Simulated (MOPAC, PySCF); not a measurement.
Constitutional and geometric isomers with formula C3H8O. All species are isolated molecules in the gas phase. One relaxed conformer stands for each flexible species; it need not be the lowest. Strings in code marks are SMILES.

Quantity: electronic energy of isomers of C3H8O relative to `CC(C)O` (C–C–O–H torsion 53°), in kcal/mol. Semi-empirical values (MOPAC) are differences of heats of formation.

Level 1: ωB97X-D3(BJ)/def2-TZVP // PBE0-D3(BJ)/def2-TZVP (PySCF)
Level 2: B3LYP/6-31G* // PBE0-D3(BJ)/def2-TZVP (PySCF)
Level 3: PBE/6-31G* // PBE0-D3(BJ)/def2-TZVP (PySCF)
Level 4: AM1 // PBE0-D3(BJ)/def2-TZVP (MOPAC)

```
species                                               level 1  level 2  level 3  level 4
----------------------------------------------------  -------  -------  -------  -------
`CCOC` (C–C–O–C torsion 72°)                             12.6     6.80     7.38     9.88
`CCCO` (C–C–C–O torsion -180°, C–C–O–H torsion 180°)     3.72     3.62     3.88    -1.06
```
